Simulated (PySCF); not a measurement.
Gas-phase reaction: 3 C₄H₈ (cis-2-butene) = 4 C₃H₆ (propylene)

Computed with PySCF (xtb for GFN2) and rigid-rotor harmonic-oscillator thermochemistry at 1 bar. The comparison is the NASA 1993 polynomial table, which mixes measured and estimated data. S°(298 K) at PBE0/def2-TZVP differs from the NASA 1993 table for C₄H₈ (cis-2-butene) (-6 J/mol/K); whether the harmonic model or the table's entry is off was not settled. † marks an energy on the PBE0/def2-TZVP geometry and frequencies; other levels use their own. 6-31G* has spherical d functions here. All species are closed-shell singlets. B3LYP is the form with VWN-RPA correlation. The harmonic model lacks anharmonicity and excited electronic states, which grow with temperature; levels with a mode under 35 cm⁻¹ are left out. Internal rotation in C₄H₈ (cis-2-butene), C₃H₆ (propylene) is treated as a harmonic vibration of one conformer, which makes the entropy rough. The table's entry may be an old estimate for C₄H₈ (cis-2-butene) (not checked at source).

| level | ΔH°(298 K), kJ | minus table | ΔG°(600 K), kJ |
|---|---|---|---|
| table | 101.0 | - | 1.7 |
| B3LYP/6-31G* | 103.5 | 2.5 | -0.1 |
| B3LYP/def2-TZVP† | 79.1 | -21.9 | -23.0 |
| BLYP/def2-TZVP† | 64.0 | -37.0 | -38.1 |
| GFN2-xTB | 145.9 | 44.9 | 54.4 |
| HF/6-31G* | 85.8 | -15.2 | -16.4 |
| HF/def2-TZVP† | 63.9 | -37.1 | -38.2 |
| M06-2X/def2-TZVP† | 103.2 | 2.2 | 1.1 |
| PBE/def2-TZVP† | 103.4 | 2.4 | 1.3 |
| PBE0/def2-TZVP | 112.7 | 11.7 | 10.7 |
| LDA/def2-TZVP† | 154.8 | 53.8 | 52.8 |
| ωB97M-V/def2-TZVP† | 101.9 | 0.9 | -0.2 |
